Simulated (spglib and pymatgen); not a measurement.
SbRuS structure problem

The cell below is in an arbitrary setting: basis, origin, orientation and order of atoms are not standard.

```yaml
crystal:
  lattice:
    - [-6.25493, 0.00000, 0.00000]
    - [8.56813, 0.00000, -5.82493]
    - [6.25493, -6.18736, 0.00000]
  atoms:
    - { symbol: Ru, position: [0.70853, 0.87567, 0.21035] }
    - { symbol: Ru, position: [0.90639, 0.98075, 0.71035] }
    - { symbol: Ru, position: [0.88057, 0.48075, 0.18453] }
    - { symbol: Ru, position: [0.68271, 0.37567, 0.68453] }
    - { symbol: S, position: [0.12968, 0.99947, 0.56394] }
    - { symbol: S, position: [0.39668, 0.49947, 0.33094] }
    - { symbol: S, position: [0.19242, 0.85695, 0.06394] }
    - { symbol: S, position: [0.45942, 0.35695, 0.83094] }
    - { symbol: Sb, position: [0.44299, 0.04853, 0.32649] }
    - { symbol: Sb, position: [0.40421, 0.80789, 0.82649] }
    - { symbol: Sb, position: [0.14611, 0.30789, 0.06839] }
    - { symbol: Sb, position: [0.18489, 0.54853, 0.56839] }
```

Reduce this cell to its standard setting and name the space group.

Monoclinic, point group 2/m, Pearson symbol mP12; the primitive cell holds 12 atoms. Sites, in one of the equivalent choices of origin:

Space group P2₁/c (No. 14); a = 6.2549 Å, b = 6.1874 Å, c = 6.2674 Å, α = γ = 90.00°, β = 111.66°

| atom | site | symmetry | x | y | z |
|---|---|---|---|---|---|
| Sb | 4e | 1 | 0.1491 | 0.3710 | 0.3703 |
| Ru | 4e | 1 | 0.7036 | 0.4871 | 0.1975 |
| S | 4e | 1 | 0.6474 | 0.1335 | 0.3213 |

The structure is the DFT-relaxed one (GGA, GGA+U or r2SCAN) of Materials Project entry mp-1103434. By spglib and pymatgen, symprec 0.01 Å.
